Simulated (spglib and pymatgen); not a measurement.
Space group P6₃mc (No. 186); a = 6.293 Å, b = 6.293 Å, c = 10.311 Å, α = 90.00°, β = 90.00°, γ = 120.00°

| atom | site | symmetry | x | y | z |
|---|---|---|---|---|---|
| Ba | 2b | 3m. | 0.6667 | 0.3333 | 0.4953 |
| In | 2b | 3m. | 0.3333 | 0.6667 | 0.3751 |
| Co | 6c | .m. | 0.3404 | 0.1702 | 0.1864 |
| Co | 2a | 3m. | 0.0000 | 0.0000 | 0.4390 |
| O | 6c | .m. | 0.1680 | 0.3361 | 0.4991 |
| O | 2a | 3m. | 0.0000 | 0.0000 | 0.2482 |
| O | 6c | .m. | 0.0012 | 0.5006 | 0.2541 |

Task: List the spots of the zero-order Laue zone for the beam along [211].

Result: one of each Friedel pair, out to 0.86 1/Å (kinematic intensities, thin crystal, no double diffraction; above 0.5 % of the strongest):

```json
[
 {"hkl": "1 0 -2", "g (1/Å)": "0.267", "d (Å)": "3.745", "I (%)": "1.5"},
 {"hkl": "1 -2 0", "g (1/Å)": "0.318", "d (Å)": "3.146", "I (%)": "30"},
 {"hkl": "2 -2 -2", "g (1/Å)": "0.415", "d (Å)": "2.409", "I (%)": "5.9"},
 {"hkl": "0 2 -2", "g (1/Å)": "0.415", "d (Å)": "2.409", "I (%)": "5.9"},
 {"hkl": "2 0 -4", "g (1/Å)": "0.534", "d (Å)": "1.873", "I (%)": "1.9"},
 {"hkl": "3 -2 -4", "g (1/Å)": "0.621", "d (Å)": "1.609", "I (%)": "2.5"},
 {"hkl": "1 2 -4", "g (1/Å)": "0.621", "d (Å)": "1.609", "I (%)": "2.5"},
 {"hkl": "2 -4 0", "g (1/Å)": "0.636", "d (Å)": "1.573", "I (%)": "100"},
 {"hkl": "3 -1 -5", "g (1/Å)": "0.686", "d (Å)": "1.457", "I (%)": "2.5"},
 {"hkl": "2 1 -5", "g (1/Å)": "0.686", "d (Å)": "1.457", "I (%)": "2.5"},
 {"hkl": "4 -3 -5", "g (1/Å)": "0.820", "d (Å)": "1.219", "I (%)": "1.4"},
 {"hkl": "1 3 -5", "g (1/Å)": "0.820", "d (Å)": "1.219", "I (%)": "1.4"},
 {"hkl": "4 -4 -4", "g (1/Å)": "0.830", "d (Å)": "1.204", "I (%)": "0.8"},
 {"hkl": "0 4 -4", "g (1/Å)": "0.830", "d (Å)": "1.204", "I (%)": "0.8"},
 {"hkl": "4 -2 -6", "g (1/Å)": "0.862", "d (Å)": "1.160", "I (%)": "6.8"},
 {"hkl": "2 2 -6", "g (1/Å)": "0.862", "d (Å)": "1.160", "I (%)": "6.8"}
]
```

Structure: Materials Project mp-22402, relaxed with DFT. (spglib and pymatgen; tolerance 0.01 Å.)
